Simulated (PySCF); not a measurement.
NaH, SMILES [NaH]. Heavy atoms are numbered as in [NaH:1]. Hydrogens are named by the atom that carries them.

The structure is a stationary point at B3LYP-D3(BJ)/def2-TZVPD.

All values below come from PBE/pcSseg-2 (PySCF).

GIAO shieldings, no solvent; atoms alike by connectivity are averaged. δ = σ(ref) − σ: ¹H against TMS (σ = 31.47 ppm), references at their B3LYP-D3(BJ)/def2-TZVP geometries, non-relativistic.

| nucleus | atoms | count | δ (ppm) |
|---|---|---|---|
| ¹H | H on Na1 | 1 | 5.88 |
